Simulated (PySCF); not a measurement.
Excitations are Tamm–Dancoff values on a coarser integration grid. The basis has no diffuse functions, so Rydberg states are missing or too high.

Species: H₄Si₂, SMILES `[SiH2]=[SiH2]` (charge 0, multiplicity 1).

### Question
Estimate the S1–T1 gap (TDA), HOMO, dipole moment, brightest of the four lowest singlets (TDA) and adiabatic ionisation energy (no zero-point term) that PBE-D3(BJ)/def2-TZVP // CAM-B3LYP-D3(BJ)/def2-TZVP (PySCF) returns for this input.

### Answer

```json
{
  "S1–T1 gap (TDA)": "2.45 eV",
  "HOMO": "-5.25 eV",
  "dipole_moment": "0.00 D",
  "brightest of the four lowest singlets (TDA)": "4.47 eV",
  "adiabatic ionisation energy (no zero-point term)": "7.90 eV"
}
```
